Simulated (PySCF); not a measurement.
Gas-phase reaction: AlBr + 2 BrF → AlBr₃ + 2 F

Method: PySCF energies plus ideal-gas RRHO corrections (1 bar). † marks an energy on the PBE0/def2-TZVP geometry and frequencies; other levels use their own. CCSD(T) freezes the core. Open shells (unrestricted): F (multiplicity 2, electronic degeneracy 6); the rest are closed-shell singlets. Spin-orbit splitting is ignored; it lowers the true energy and changes the entropy of F. B3LYP is the form with VWN-RPA correlation. Br: all electrons, no relativistic terms. CCSD(T) isn't extrapolated to the basis-set limit; its ΔH°(298 K) is -225.5 kJ in def2-SVP and -174.3 kJ in def2-TZVPP. The harmonic model lacks anharmonicity and excited electronic states, which grow with temperature; levels with a mode under 35 cm⁻¹ are left out. Soft modes under 120 cm⁻¹ make the harmonic entropy rough for AlBr₃.

ΔH° and ΔS° at 298 K: B3LYP/def2-TZVP† -114 kJ, -27 J/K; BLYP/def2-TZVP† -42 kJ, -27 J/K; CCSD(T)/def2-SVP† -225 kJ, -27 J/K; M06-2X/def2-TZVP† -159 kJ, -27 J/K; PBE/def2-SVP -83 kJ, -28 J/K; PBE/def2-TZVP† -62 kJ, -27 J/K.

**Question.** With the heat capacities included, give log10 K (1 bar) at 500, 600, 800, 1000, 1800 K from B3LYP/def2-TZVP†, BLYP/def2-TZVP†, CCSD(T)/def2-SVP†, M06-2X/def2-TZVP†, PBE/def2-SVP, PBE/def2-TZVP†.

**Answer.** 
| T (K) | B3LYP/def2-TZVP† | BLYP/def2-TZVP† | CCSD(T)/def2-SVP† | M06-2X/def2-TZVP† | PBE/def2-SVP | PBE/def2-TZVP† |
|---|---|---|---|---|---|---|
| 500 | 10.6 | 3.1 | 22.2 | 15.2 | 7.3 | 5.1 |
| 600 | 8.7 | 2.4 | 18.4 | 12.5 | 5.9 | 4.1 |
| 800 | 6.3 | 1.6 | 13.6 | 9.2 | 4.2 | 2.9 |
| 1000 | 4.9 | 1.2 | 10.7 | 7.3 | 3.2 | 2.2 |
| 1800 | 2.6 | 0.5 | 5.8 | 3.9 | 1.6 | 1.1 |
